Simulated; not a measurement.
## La2Te2S (built on the sites of a database entry of La2SeO2): phonons and vibrational spectra

Task: relax La2Te2S (built on the sites of a database entry of La2SeO2), then find its harmonic phonons.

Calculated with an electronic-structure code; DFT PBEsol, scalar-relativistic, plane waves, PAW.

The structure was built from a prototype and need not be the compound's stable phase.

In doubt: the program warns that the response may not be converged on this k-mesh (step 5), which bears on the force constants and all frequencies.

## 1. Set-up

It takes space group P-3m1 (No. 164, trigonal). The conventional cell has a = 4.278 Å, b = 4.278 Å, c = 7.487 Å, α = 90.00°, β = 90.00°, γ = 120.00°. Nearest to La lie 4 Te at 2.47 to 2.56 Å and 3 S at 3.29 Å. Nearest to S lie 6 La at 3.29 Å. Nearest to Te lie 4 La at 2.47 to 2.56 Å and 3 Te at 3.05 Å. Farther neighbours and most contacts between anions are not listed.

## 2. Rough relaxation

The start is far from rest, so a relaxation with loose tolerances brings it close first.

Input file input.yaml:

```yaml
crystal:
  lattice:
    - [4.27761, 0.0, 0.0]
    - [-2.1388, 3.70452, 0.0]
    - [0.0, 0.0, 7.48739]
  atoms:
    - { symbol: La, position: [0.3333333333, 0.6666666667, 0.29] }
    - { symbol: La, position: [0.6666666667, 0.3333333333, 0.71] }
    - { symbol: S, position: [0.0, 0.0, 0.0] }
    - { symbol: Te, position: [0.3333333333, 0.6666666667, 0.62] }
    - { symbol: Te, position: [0.6666666667, 0.3333333333, 0.38] }
kpoints:
  mp_grid: { grid: [6, 6, 4] }
hamiltonian:
  xc: pbesol
scf:
  occupations: { method: gaussian, width: 0.1 }
output:
  forces: true
  stress: true
  eigenvalues: true
relax:
  adjacent_minimum: "off"
  f_tol: 0.05
  max_steps: 80
  cell: { stress_tol: 0.5 }
```

Started as:

```bash
> dft run input.yaml --threads 4 --pin off --max-ram 14336MiB --backend cpu --events-out ev --progress --plain --runs-dir out
```

Numbers of over 12 decimals in the logs are rounded to 6 here.

What it wrote:

```text
The last accepted step is kept in <dir> (removed where the run ends without a failure and the disk answers)
Engine: dft, aarch64-unknown-linux-gnu
Pseudopotentials: kind: paw
Pseudopotential: La, paw, valence charge 11, recommended cutoff 420 eV (normal), La.paw
Pseudopotential: S, paw, valence charge 6, recommended cutoff 420 eV (normal), S.paw
[...]
cell:  # Å, volume = 158.9670 Å³
    - [4.829300, -3.2590595121390014e-6, 0]
    - [-2.414647, 4.182298, 0]
    - [0, 0, 7.870602]
  atoms:
    - { symbol: La, position: [0.333333, 0.666667, 0.185980] }
    - { symbol: La, position: [0.666667, 0.333333, 0.814020] }
    - { symbol: S, position: [0, 0, 1.4827904311451072e-18] }
    - { symbol: Te, position: [0.333333, 0.666667, 0.650877] }
    - { symbol: Te, position: [0.666667, 0.333333, 0.349123] }
[key lines of the parts left out:]
SCF converged after 6 iterations
Free energy (F): -27018.025629 eV
Fermi energy:    9.316983 eV
P = ⅓ Tr σ = 0.0975 GPa (0.975 kbar)
```

It took 19 s on 4 threads of Arm Neoverse V2, shared host; peak memory 0.58 GiB; 73 s of CPU time.

Step by step:

```csv
step,energy less that of the first step (eV),largest force component (eV/Å),pressure (GPa),volume (Å³)
1,0.0000,13.2871,57.44,118.65
2,-6.8870,6.7595,31.33,128.83
3,-10.2995,3.5967,16.00,137.95
4,-11.8283,0.9664,5.23,147.73
5,-12.0141,0.6858,1.94,152.59
6,-12.2094,0.2692,0.22,159.00
7,-12.2386,0.1466,-0.32,160.04
8,-12.2549,0.0352,-0.17,158.97
9*,-12.2772,0.0349,0.10,158.97
```

Relaxation steps marked * repeat the geometry before them on a plane-wave basis chosen anew for their cell, so energy and pressure can jump there.

The run keeps the 12 symmetry operations that it works with, so distortions that break them were not tested.

```csv
cell as run,before,after,change
a (Å),4.278,4.829,+12.9 %
b (Å),4.278,4.829,+12.9 %
c (Å),7.487,7.871,+5.1 %
volume (Å³/atom),23.73,31.79,+34.0 %
```

The atoms that moved most (Å, as changes of fractional coordinates times the final cell):

```csv
atom,dx,dy,dz,length
La1,0.000,0.000,-0.819,0.819
La2,0.000,0.000,0.819,0.819
Te4,0.000,0.000,0.243,0.243
Te5,0.000,0.000,-0.243,0.243
```

Final coordinates:

```cif
data_structure
_symmetry_space_group_name_H-M 'P 1'
_symmetry_Int_Tables_number 1
_cell_length_a 4.8293
_cell_length_b 4.8293
_cell_length_c 7.8706
_cell_angle_alpha 90.000
_cell_angle_beta 90.000
_cell_angle_gamma 120.000
_cell_volume 158.97
loop_
_atom_site_label
_atom_site_type_symbol
_atom_site_fract_x
_atom_site_fract_y
_atom_site_fract_z
_atom_site_occupancy
La1 La 0.33333 0.66667 0.18598 1
La2 La 0.66667 0.33333 0.81402 1
S3 S 0.00000 0.00000 0.00000 1
Te4 Te 0.33333 0.66667 0.65088 1
Te5 Te 0.66667 0.33333 0.34912 1
```

This step gave:

```
pressure           : 0.09749 GPa
volume per atom    : 31.79 Å³
gap on the k-mesh  : 0.6108 eV
direct gap on mesh : 0.8368 eV
```

In this step the volume went from 23.73 to 31.79 Å³/atom.

## 3. Relaxation

Harmonic phonons are second derivatives at a point where the forces vanish, and they are wanted at zero stress, so atoms and cell are relaxed first.

Input file input.yaml:

```yaml
crystal:
  lattice:
    - [4.8292997582, -3.2591e-06, 0.0]
    - [-2.4146470566, 4.1822979026, 0.0]
    - [0.0, 0.0, 7.8706015946]
  atoms:
    - { symbol: La, position: [0.3333333333, 0.6666666667, 0.1859803715] }
    - { symbol: La, position: [0.6666666667, 0.3333333333, 0.8140196285] }
    - { symbol: S, position: [0.0, 0.0, 0.0] }
    - { symbol: Te, position: [0.3333333333, 0.6666666667, 0.6508768123] }
    - { symbol: Te, position: [0.6666666667, 0.3333333333, 0.3491231877] }
kpoints:
  mp_grid: { grid: [6, 6, 4] }
hamiltonian:
  xc: pbesol
scf:
  occupations: { method: gaussian, width: 0.02 }
output:
  forces: true
  stress: true
  eigenvalues: true
relax:
  adjacent_minimum: "off"
  f_tol: 0.005
  max_steps: 80
  cell: { stress_tol: 0.05 }
```

What it wrote:

```text
[...]
Crystal: 5 atoms, lattice volume = 158.967 Å³
Basis set: ecut = 420 eV, 3039 PW (Γ), exchange–correlation on 72×72×108 points (8 copies of the dense FFT grid, shifted against one another)
Bands: 36, of which v1, the nominal top of the filled ones, is band 30 counted from 1 (29 counted from 0)
Symmetry: 12 space group operations
[...]
k-points: 24 of 144
[...]
- [5.141611, -3.4698889762395636e-6, -1.1599062299296957e-17]
    - [-2.570803, 4.452768, 2.319814808198267e-17]
    - [-1.8903670529731156e-17, 3.274221302982659e-17, 6.850800]
  atoms:
    - { symbol: La, position: [0.333333, 0.666667, 0.194025] }
    - { symbol: La, position: [0.666667, 0.333333, 0.805975] }
    - { symbol: S, position: [0, 0, 0] }
    - { symbol: Te, position: [0.333333, 0.666667, 0.674510] }
    - { symbol: Te, position: [0.666667, 0.333333, 0.325490] }
[key lines of the parts left out:]
SCF converged after 7 iterations
Free energy (F): -27018.091338 eV
Fermi energy:    9.464074 eV
P = ⅓ Tr σ = -0.0154 GPa (-0.154 kbar)
```

Wall time 30 s (4 threads); peak memory 0.6 GiB.

Step by step:

```csv
step,energy less that of the first step (eV),largest force component (eV/Å),pressure (GPa),volume (Å³)
1,0.0000,0.0349,0.10,158.97
2,-0.0023,0.0507,-0.09,159.21
3,-0.0045,0.0242,-0.08,159.41
4,-0.0061,0.0373,-0.03,159.05
5,-0.0099,0.0491,-0.17,159.20
6,-0.0136,0.0623,-0.07,158.60
7,-0.0252,0.0698,-0.35,158.94
8,-0.0331,0.1008,-0.14,157.94
9,-0.0615,0.0903,0.10,156.04
10,-0.0622,0.0906,0.19,155.97
11,-0.0650,0.0033,-0.02,156.84
12*,-0.0657,0.0034,-0.02,156.84
```

Relaxation steps marked * repeat the geometry before them on a plane-wave basis chosen anew for their cell, so energy and pressure can jump there.

Forces are held to the 12 operations that the run works with; a distortion that breaks them can't arise in this run.

```csv
cell as run,before,after,change
a (Å),4.829,5.142,+6.5 %
b (Å),4.829,5.142,+6.5 %
c (Å),7.871,6.851,-13.0 %
volume (Å³/atom),31.79,31.37,-1.3 %
```

The atoms that moved most (Å, as changes of fractional coordinates times the final cell):

```csv
atom,dx,dy,dz,length
Te4,0.000,0.000,0.162,0.162
Te5,0.000,0.000,-0.162,0.162
La1,0.000,0.000,0.055,0.055
La2,0.000,0.000,-0.055,0.055
```

The relaxed structure:

```cif
data_structure
_symmetry_space_group_name_H-M 'P 1'
_symmetry_Int_Tables_number 1
_cell_length_a 5.1416
_cell_length_b 5.1416
_cell_length_c 6.8508
_cell_angle_alpha 90.000
_cell_angle_beta 90.000
_cell_angle_gamma 120.000
_cell_volume 156.84
loop_
_atom_site_label
_atom_site_type_symbol
_atom_site_fract_x
_atom_site_fract_y
_atom_site_fract_z
_atom_site_occupancy
La1 La 0.33333 0.66667 0.19403 1
La2 La 0.66667 0.33333 0.80597 1
S3 S 0.00000 0.00000 0.00000 1
Te4 Te 0.33333 0.66667 0.67451 1
Te5 Te 0.66667 0.33333 0.32549 1
```

This step gave:

- pressure: -0.01536 GPa
- gap on the k-mesh: 0.6739 eV
- volume per atom: 31.37 Å³
- direct gap on mesh: 0.8864 eV

In this step the volume went from 31.79 to 31.37 Å³/atom.

## 4. Tight relaxation, k-mesh 6×6×4

Phonons need a cell at rest on their own settings, so the relaxation is repeated with tight tolerances on forces and stress on the k mesh and occupations of the first response run.

Input file input.yaml:

```yaml
crystal:
  lattice:
    - [5.1416112812, -3.4699e-06, 0.0]
    - [-2.5708026356, 4.4527677208, 0.0]
    - [0.0, 0.0, 6.8508003131]
  atoms:
    - { symbol: La, position: [0.3333333333, 0.6666666667, 0.1940254567] }
    - { symbol: La, position: [0.6666666667, 0.3333333333, 0.8059745433] }
    - { symbol: S, position: [0.0, 0.0, 0.0] }
    - { symbol: Te, position: [0.3333333333, 0.6666666667, 0.6745103074] }
    - { symbol: Te, position: [0.6666666667, 0.3333333333, 0.3254896926] }
kpoints:
  mp_grid: { grid: [6, 6, 4] }
hamiltonian:
  xc: pbesol
scf:
  occupations: { method: fixed }
output:
  forces: true
  stress: true
  eigenvalues: true
relax:
  adjacent_minimum: "off"
  f_tol: 0.001
  max_steps: 60
  cell: { stress_tol: 0.01 }
```

What it wrote:

```text
[...]
Crystal: 5 atoms, lattice volume = 156.845 Å³
Basis set: ecut = 420 eV, 3113 PW (Γ), exchange–correlation on 72×72×96 points (8 copies of the dense FFT grid, shifted against one another)
Bands: 36, of which v1, the nominal top of the filled ones, is band 30 counted from 1 (29 counted from 0)
Symmetry: 12 space group operations
[...]
k-points: 24 of 144
[...]
cell:  # Å, volume = 156.8072 Å³
    - [5.141213, -3.4696187419002926e-6, 0]
    - [-2.570603, 4.452423, 0]
    - [0, 0, 6.850214]
  atoms:
    - { symbol: La, position: [0.333333, 0.666667, 0.194027] }
    - { symbol: La, position: [0.666667, 0.333333, 0.805973] }
    - { symbol: S, position: [0, 0, 0] }
    - { symbol: Te, position: [0.333333, 0.666667, 0.674580] }
    - { symbol: Te, position: [0.666667, 0.333333, 0.325420] }
[key lines of the parts left out:]
SCF converged after 6 iterations
Free energy (F): -27018.091341 eV
Fermi energy:    9.130104 eV
P = ⅓ Tr σ = 0.0008 GPa (0.008 kbar)
```

Elapsed: 9.1 s, on 4 threads; peak memory 0.58 GiB; 34 s of CPU time.

Little changed from the start: no atom moved by 0.005 Å and no cell edge by 0.1 %.

Numbers from this step:

| Quantity | Value |
| --- | --- |
| pressure | 8.24e-4 GPa |
| gap on the k-mesh | 0.6736 eV |
| volume per atom | 31.36 Å³ |
| direct gap on mesh | 0.8865 eV |

The largest force component left is 0.30 meV/Å and the pressure is 0.001 GPa, within the tolerances set. The cell now holds 31.36 Å³/atom.

## 5. A first phonon run

The phonons are first tried on the mesh that the gap suggested.

Input file input.yaml:

```yaml
crystal:
  lattice:
    - [5.1412129535, -3.4696e-06, 0.0]
    - [-2.570603472, 4.4524227588, 0.0]
    - [0.0, 0.0, 6.8502139823]
  atoms:
    - { symbol: La, position: [0.3333333333, 0.6666666667, 0.1940271094] }
    - { symbol: La, position: [0.6666666667, 0.3333333333, 0.8059728906] }
    - { symbol: S, position: [0.0, 0.0, 0.0] }
    - { symbol: Te, position: [0.3333333333, 0.6666666667, 0.6745798572] }
    - { symbol: Te, position: [0.6666666667, 0.3333333333, 0.3254201428] }
kpoints:
  mp_grid: { grid: [6, 6, 4] }
hamiltonian:
  xc: pbesol
scf:
  occupations: { method: fixed }
output:
  eigenvalues: true
phonons:
  method: dfpt
  dielectric: true
  rigid_motions: translations
```

What it wrote:

```text
[...]
Crystal: 5 atoms, lattice volume = 156.807 Å³
Basis set: ecut = 420 eV, 3113 PW (Γ), exchange–correlation on 72×72×96 points (8 copies of the dense FFT grid, shifted against one another)
Bands: 36, of which v1, the nominal top of the filled ones, is band 30 counted from 1 (29 counted from 0)
Symmetry: 12 space group operations
k-points: 47 of 144 (irreducible under 2 space group operations, time reversal used)
[...]
ω (cm⁻¹)  modes    IR ((D/Å)²/amu)
[...]
optical modes at Γ + LO–TO along q̂ = [0.0000, 1.0000, 0.0000]:
      ω (cm⁻¹)  modes    IR ((D/Å)²/amu)
[...]
optical modes at Γ + LO–TO along q̂ = [0.0000, 0.0000, 1.0000]:
      ω (cm⁻¹)  modes    IR ((D/Å)²/amu)
[...]
126.95      1             2.8755
        143.08      2             0.0000
        149.65      2             0.9432
        170.80      1            11.0715
[key lines of the parts left out:]
SCF converged after 10 iterations
Free energy (F): -27018.091341 eV
Fermi energy:    9.130105 eV
```

It took 2.2 min on 4 threads; peak memory 1.7 GiB.

This step gave:

```
sum-rule residual before enforcement                    : 1.23e-4 eV/Å²
miss of the charge sum rule                             : 0.01211 e
estimated error of the dielectric tensor                : 5.775
estimated error of the Born charges                     : 2.681 e
point group                                             : -3m
highest optical mode at the zone centre (no LO-TO term) : 149.7 cm⁻¹
lowest optical zone-centre mode                         : 50.76 cm⁻¹
mean high-frequency dielectric constant                 : 11.39
largest Born charge (third of the trace)                : 4.720 e
mean static dielectric constant                         : 70.90
top of the zone-centre spectrum with the field          : 181.8 cm⁻¹
```

The highest optical mode at Γ without the field comes at 149.7 cm⁻¹, but the log warns of the mesh: “the force constants stand on the 6×6×4 k-mesh, whose period is 10.35 times the interband length at k = (0.0000, 0.0000, 0.0000), direct gap 0.887 eV, under 14: take them and everything formed from them as unconverged”.

## 6. Relaxing to small forces for the phonons, k-mesh 9×9×6

The k mesh is raised to 9×9×6 since a zone-centre run on the first mesh warned that it was too coarse for the force constants, and the cell is relaxed again on it.

input.yaml: that of step 5 with these lines changed.

```diff
@@ -12,3 +12,3 @@
 kpoints:
-  mp_grid: { grid: [6, 6, 4] }
+  mp_grid: { grid: [9, 9, 6] }
 hamiltonian:
@@ -18,6 +18,9 @@
 output:
+  forces: true
+  stress: true
   eigenvalues: true
-phonons:
-  method: dfpt
-  dielectric: true
-  rigid_motions: translations
+relax:
+  adjacent_minimum: "off"
+  f_tol: 0.001
+  max_steps: 60
+  cell: { stress_tol: 0.01 }
```

What it wrote:

```text
[...]
Crystal: 5 atoms, lattice volume = 156.807 Å³
Basis set: ecut = 420 eV, 3113 PW (Γ), exchange–correlation on 72×72×96 points (8 copies of the dense FFT grid, shifted against one another)
Bands: 36, of which v1, the nominal top of the filled ones, is band 30 counted from 1 (29 counted from 0)
Symmetry: 12 space group operations
[...]
k-points: 62 of 486
[...]
cell:  # Å, volume = 156.8096 Å³
    - [5.143467, -3.4711142919836093e-6, 0]
    - [-2.571730, 4.454375, 0]
    - [-1.0710975121563504e-19, 0, 6.844317]
  atoms:
    - { symbol: La, position: [0.333333, 0.666667, 0.194109] }
    - { symbol: La, position: [0.666667, 0.333333, 0.805891] }
    - { symbol: S, position: [0, 0, 0] }
    - { symbol: Te, position: [0.333333, 0.666667, 0.674780] }
    - { symbol: Te, position: [0.666667, 0.333333, 0.325220] }
[key lines of the parts left out:]
SCF converged after 6 iterations
Free energy (F): -27018.091471 eV
Fermi energy:    9.058171 eV
P = ⅓ Tr σ = -0.0000 GPa (-0.000 kbar)
```

The job ended after 37 s (4 threads; peak memory 0.7 GiB).

Little changed from the start: no atom moved by 0.005 Å and no cell edge by 0.1 %.

Numbers from this step:

- pressure: -1.95e-5 GPa
- gap on the k-mesh: 0.7443 eV
- direct gap on mesh: 0.8877 eV

The largest force component left is 0.15 meV/Å and the pressure is 0.000 GPa, within the tolerances set. The cell now holds 31.36 Å³/atom.

[end of part 1 of 2]

[Logs are printed without paths, hosts, clocks, repeated set-up lines and the standing remarks that a program may print on its own settings, such as how far it seeks lower states.]

[Hosts, paths, dates, database ids (printed as entryN), source tags and the programs' standing remarks are cut or masked in the printed files.]
